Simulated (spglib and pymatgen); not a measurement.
Simulated powder pattern, Cu Kα1, λ = 1.54056 Å (kinematic, ideal powder, no thermal factors, no anomalous dispersion; the 14 strongest lines at most, above 1 %, up to 2θ = 90°):

```json
[
 {"2θ (°)": "19.36", "I/Imax (%)": "22"},
 {"2θ (°)": "28.32", "I/Imax (%)": "25"},
 {"2θ (°)": "33.90", "I/Imax (%)": "35"},
 {"2θ (°)": "34.05", "I/Imax (%)": "27"},
 {"2θ (°)": "36.64", "I/Imax (%)": "35"},
 {"2θ (°)": "36.69", "I/Imax (%)": "100"},
 {"2θ (°)": "39.46", "I/Imax (%)": "21"},
 {"2θ (°)": "39.89", "I/Imax (%)": "75"},
 {"2θ (°)": "40.01", "I/Imax (%)": "25"},
 {"2θ (°)": "40.69", "I/Imax (%)": "26"},
 {"2θ (°)": "40.85", "I/Imax (%)": "51"},
 {"2θ (°)": "62.43", "I/Imax (%)": "20"},
 {"2θ (°)": "62.67", "I/Imax (%)": "20"},
 {"2θ (°)": "67.66", "I/Imax (%)": "26"}
]
```

Pick the candidate that matches the pattern.
A. HfAlMo, Amm2 (No. 38), a = 8.7004 Å, b = 5.2623 Å, c = 9.1642 Å, α = β = γ = 90.00°
B. HfGeMo, Pnma (No. 62), a = 6.9761 Å, b = 3.5263 Å, c = 8.3087 Å, α = β = γ = 90.00°
C. AlGeMo, P3₂12 (No. 153), a = b = 4.8166 Å, c = 6.6715 Å, α = β = 90.00°, γ = 120.00°
D. Hf2Al3Au, R-3m, hexagonal axes (No. 166), a = b = 5.2942 Å, c = 12.7317 Å, α = β = 90.00°, γ = 120.00°

A, HfAlMo, Amm2 (No. 38), a = 8.7004 Å, b = 5.2623 Å, c = 9.1642 Å, α = β = γ = 90.00°

Other candidates: Hf2Al3Au, DFT-relaxed, Materials Project mp-1224327; HfGeMo, DFT-relaxed, Materials Project mp-1095449; AlGeMo, DFT-relaxed, Materials Project mp-1228900.

Structure: Materials Project mp-1224402, relaxed with DFT. Worked out with spglib and pymatgen to 0.01 Å.
